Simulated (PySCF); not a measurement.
Gas-phase reaction: 2 C3H4 (allene) + C2H4 → 2 C4H6 (butadiene)

Method: PySCF energies (xtb for GFN2) plus ideal-gas RRHO corrections (1 bar). Table values come from the NASA 1993 polynomials. † marks an energy on the PBE0/def2-TZVP geometry and frequencies; other levels use their own. CCSD(T) freezes the core. 6-31G* has spherical d functions here. All species are closed-shell singlets. CCSD(T) isn't extrapolated to the basis-set limit; its ΔH°(298 K) is -218.8 kJ in def2-SVP and -207.4 kJ in def2-TZVPP. The harmonic model lacks anharmonicity and excited electronic states, which grow with temperature; levels with a mode under 35 cm⁻¹ are left out. Internal rotation in C4H6 (butadiene) is treated as a harmonic vibration of one conformer, which makes the entropy rough.

```
level                ΔH°(298 K), kJ  minus table  ΔG°(800 K), kJ
-------------------  --------------  -----------  --------------
table                        -214.3            -           -98.0
BLYP/def2-TZVP†              -160.7         53.6           -39.5
CCSD(T)/def2-SVP†            -218.8         -4.5           -97.6
CCSD(T)/def2-TZVPP†          -207.4          6.9           -86.1
GFN2-xTB                     -204.1         10.2           -83.1
HF/6-31G*                    -205.1          9.2           -84.4
HF/def2-TZVP†                -190.1         24.2           -68.9
PBE/def2-TZVP†               -190.3         24.0           -69.1
PBE0/def2-QZVP†              -205.8          8.5           -84.5
r2SCAN/def2-TZVP†            -200.8         13.5           -79.6
ωB97X-V/def2-TZVP†           -204.8          9.5           -83.6
```
